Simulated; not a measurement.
Trial structure: [Al(Me)3(NH3)]+ (intended: bonds 3 Al–C, 1 Al–N, 9 C–H, 3 H–N), flat 2D drawing taken as the geometry.

```xyz
17

Al     0.0038    -0.0041     0.0000
C      1.4440     1.4361     0.0000
H      2.2194     2.2115     0.0000
H      2.3062     0.7625     0.0000
H      0.7704     2.2982     0.0000
C     -1.4364    -1.4443     0.0000
H     -2.2108    -2.2187     0.0000
H     -0.7610    -2.3087     0.0000
H     -2.2990    -0.7704     0.0000
C     -1.4364     1.4361     0.0000
H     -2.2101     2.2098     0.0000
H     -2.2985     0.7625     0.0000
H     -0.7613     2.3001     0.0000
N      1.4440    -1.4443     0.0000
H      2.1624    -2.1627     0.0000
H      0.8185    -2.2450     0.0000
H      2.2448    -0.8187     0.0000
```
Charge +1, spin multiplicity 2.

Q: Describe the outcome of relaxing it with B3LYP (VWN5)/def2-TZVP, unrestricted.

A: After 99 energy evaluations the energy has fallen by 336.9 kcal/mol and it ends as a complex of C2H9AlN + CH3 (closest contact C2···H17 2.2 Å, total charge +1). Against the intended bonding: No longer counted as bonds: Al1–C2 (2.04 → 4.45 Å). The end point (C1): very flat minimum (lowest mode 16 cm⁻¹; its symmetry is not resolved).

Final geometry:
```xyz
17

Al    -1.1530    -0.3472     0.1566
C      2.9574     1.0388    -0.8301
H      3.7179     0.8806    -0.0769
H      2.8764     0.3345    -1.6474
H      2.5291     2.0260    -0.9419
C     -1.2870    -2.0489    -0.7381
H     -1.2909    -2.8777    -0.0227
H     -0.4480    -2.2205    -1.4193
H     -2.2071    -2.1181    -1.3219
C     -2.1611     1.2675     0.4586
H     -2.4038     1.3959     1.5185
H     -3.1034     1.2550    -0.0926
H     -1.6073     2.1590     0.1487
N      0.6272    -0.2111     1.0774
H      0.6088     0.3928     1.9006
H      0.9928    -1.1157     1.3792
H      1.3520     0.1890     0.4515
```

Another start of this set ends 6.82 kcal/mol lower at this level (the intended structure, bonds 3 Al–C, 1 Al–N, 9 C–H, 3 H–N; Cs). At the end point <S²> = 0.75. The run left the plane of its flat start without a push: numerical noise or an electronic solution of lower symmetry broke it. Which piece holds the charge and spin is not read from the run. Distances between the pieces and their soft modes are only loosely converged. Bonds are judged by distance (1.2 times the sum of covalent radii, 1.32 for bridging hydrogen, 1.5 where pieces are held stiffly; atoms across a flat four-ring of two O, N, S or halogen bridges, and doubly bridged s-block atoms, are not joined).
